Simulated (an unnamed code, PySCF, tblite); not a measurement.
Breaking a bond: CH4Se, SMILES C[SeH]. The C1–Se5 bond (C1 also carries H, H, H; Se5 carries H) is stretched with both fragments frozen at the PBE0/def2-TZVP optimised geometry.

Levels of theory: GFN2-xTB, 300 K electronic temperature (tblite); RKS-PBE0 = restricted PBE0/cc-pVDZ (PySCF); UKS-CAM-B3LYP = unrestricted CAM-B3LYP/cc-pVDZ (PySCF); MRCISD+Q = FIC MRCISD+Q on CASSCF(2,2)/cc-pVDZ, cores with 3d frozen (unnamed code); CASSCF(2,2)/cc-pVDZ (unnamed code).

Energies are in kJ/mol, each relative to the lowest point of its own curve near equilibrium.

```json
[
 {"R / Å": "1.56", "GFN2-xTB": "244.3", "RKS-PBE0": "259.3", "UKS-CAM-B3LYP": "263.7", "MRCISD+Q": "283.5", "CASSCF(2,2)": "296.4"},
 {"R / Å": "1.66", "GFN2-xTB": "110.1", "RKS-PBE0": "120.4", "UKS-CAM-B3LYP": "123.6", "MRCISD+Q": "135.7", "CASSCF(2,2)": "145.5"},
 {"R / Å": "1.73", "GFN2-xTB": "55.8", "RKS-PBE0": "61.8", "UKS-CAM-B3LYP": "64.1", "MRCISD+Q": "72.4", "CASSCF(2,2)": "80.0"},
 {"R / Å": "1.81", "GFN2-xTB": "19.9", "RKS-PBE0": "22.3", "UKS-CAM-B3LYP": "23.7", "MRCISD+Q": "28.5", "CASSCF(2,2)": "33.7"},
 {"R / Å": "1.88", "GFN2-xTB": "4.7", "RKS-PBE0": "5.2", "UKS-CAM-B3LYP": "5.8", "MRCISD+Q": "8.3", "CASSCF(2,2)": "11.4"},
 {"R / Å": "1.95", "GFN2-xTB": "0.0", "RKS-PBE0": "0.0", "UKS-CAM-B3LYP": "0.0", "MRCISD+Q": "0.4", "CASSCF(2,2)": "1.4"},
 {"R / Å": "1.98", "GFN2-xTB": "0.5", "RKS-PBE0": "0.6", "UKS-CAM-B3LYP": "?", "MRCISD+Q": "0.0", "CASSCF(2,2)": "0.0"},
 {"R / Å": "2.06", "GFN2-xTB": "7.4", "RKS-PBE0": "8.4", "UKS-CAM-B3LYP": "7.7", "MRCISD+Q": "5.3", "CASSCF(2,2)": "?"},
 {"R / Å": "2.17", "GFN2-xTB": "26.5", "RKS-PBE0": "29.8", "UKS-CAM-B3LYP": "28.7", "MRCISD+Q": "23.3", "CASSCF(2,2)": "?"},
 {"R / Å": "2.24", "GFN2-xTB": "42.4", "RKS-PBE0": "47.5", "UKS-CAM-B3LYP": "46.3", "MRCISD+Q": "38.8", "CASSCF(2,2)": "30.6"},
 {"R / Å": "2.45", "GFN2-xTB": "98.3", "RKS-PBE0": "109.5", "UKS-CAM-B3LYP": "109.0", "MRCISD+Q": "92.8", "CASSCF(2,2)": "78.1"},
 {"R / Å": "2.61", "GFN2-xTB": "143.2", "RKS-PBE0": "158.8", "UKS-CAM-B3LYP": "159.4", "MRCISD+Q": "134.0", "CASSCF(2,2)": "?"},
 {"R / Å": "2.88", "GFN2-xTB": "212.2", "RKS-PBE0": "235.8", "UKS-CAM-B3LYP": "229.4", "MRCISD+Q": "192.7", "CASSCF(2,2)": "166.8"},
 {"R / Å": "3.21", "GFN2-xTB": "275.6", "RKS-PBE0": "313.5", "UKS-CAM-B3LYP": "270.4", "MRCISD+Q": "240.7", "CASSCF(2,2)": "208.4"},
 {"R / Å": "3.52", "GFN2-xTB": "311.9", "RKS-PBE0": "369.7", "UKS-CAM-B3LYP": "288.2", "MRCISD+Q": "265.4", "CASSCF(2,2)": "229.2"},
 {"R / Å": "3.92", "GFN2-xTB": "333.6", "RKS-PBE0": "422.3", "UKS-CAM-B3LYP": "298.5", "MRCISD+Q": "279.8", "CASSCF(2,2)": "241.0"},
 {"R / Å": "4.33", "GFN2-xTB": "341.0", "RKS-PBE0": "458.5", "UKS-CAM-B3LYP": "302.7", "MRCISD+Q": "285.3", "CASSCF(2,2)": "245.3"},
 {"R / Å": "4.76", "GFN2-xTB": "342.8", "RKS-PBE0": "483.1", "UKS-CAM-B3LYP": "304.5", "MRCISD+Q": "287.3", "CASSCF(2,2)": "?"},
 {"R / Å": "5.33", "GFN2-xTB": "343.5", "RKS-PBE0": "502.3", "UKS-CAM-B3LYP": "305.3", "MRCISD+Q": "288.3", "CASSCF(2,2)": "247.5"},
 {"R / Å": "5.85", "GFN2-xTB": "343.8", "RKS-PBE0": "?", "UKS-CAM-B3LYP": "305.5", "MRCISD+Q": "288.5", "CASSCF(2,2)": "247.7"},
 {"R / Å": "6.86", "GFN2-xTB": "344.1", "RKS-PBE0": "520.3", "UKS-CAM-B3LYP": "305.6", "MRCISD+Q": "288.7", "CASSCF(2,2)": "247.8"}
]
```

Question: Some entries are withheld; supply them.

Answer: 
- 1.98, UKS-CAM-B3LYP: 0.3
- 2.06, CASSCF(2,2): 2.8
- 2.17, CASSCF(2,2): 17.3
- 2.61, CASSCF(2,2): 114.8
- 4.76, CASSCF(2,2): 246.8
- 5.85, RKS-PBE0: 511.8

At the longest distance RKS-PBE0 leaves fractional charges on the fragments, a sign of delocalisation error or of the restricted form. The restricted form behind RKS-PBE0 keeps the bonding electrons paired and can't separate into open-shell fragments. The unrestricted determinant behind UKS-CAM-B3LYP is spin-contaminated at 2.88 to 6.86 Å (<S²> up to 1.0, against 0.00 for a pure singlet).
